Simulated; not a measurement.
Density of states of Na2Te (Fm-3m, 3 atoms in the cell).

```
Na2Te
1.0
    0.00000     3.72344     3.72344
    3.72344     0.00000     3.72344
    3.72344     3.72344     0.00000
Na Te
2 1
Cartesian
  1.86172   1.86172   1.86172
  5.58516   5.58516   5.58516
  0.00000   0.00000   0.00000
```

Computed with r2SCAN, default PAW files made with PBE (plane waves).

SCF settings: kpoints.mp_grid.grid = 5 5 5; hamiltonian.xc = r2scan; hamiltonian.pseudopotentials = {kind: paw} (the program's default PAW files); scf.occupations.method = gaussian; scf.occupations.width = 0.05 eV. Keys of the DOS step: output.dos.nscf_kmesh.grid = 5 5 5.

The starting cell comes from a database of computed structures (which also holds hypothetical and non-ambient phases and stackings), without a prior relaxation at this level. Its lattice was rescaled by a random factor within 2.5 % of one. Spin-orbit coupling is off.

Total DOS (both spins), as means of the tabulated values in each energy bin; the zero is the program's Fermi level or highest filled level, and the curve is cut to this window:

```
E (eV) | states/eV/cell
    -7.75 |  0.00
    -7.25 |  0.00
    -6.75 |  0.00
    -6.25 |  0.00
    -5.75 |  0.00
    -5.25 |  0.00
    -4.75 |  0.00
    -4.25 |  0.00
    -3.75 |  0.00
    -3.25 |  0.00
    -2.75 | ################# 2.96
    -2.25 | ########## 1.86
    -1.75 | ############################## 5.33
    -1.25 | ########## 1.84
    -0.75 |  0.00
    -0.25 |  0.00
     0.25 |  0.00
     0.75 |  0.00
     1.25 |  0.00
     1.75 |  0.06
     2.25 | ## 0.36
     2.75 | ########## 1.75
     3.25 | ########## 1.83
```

The gap on the SCF mesh is 2.48 eV.

Keys are those of the program.
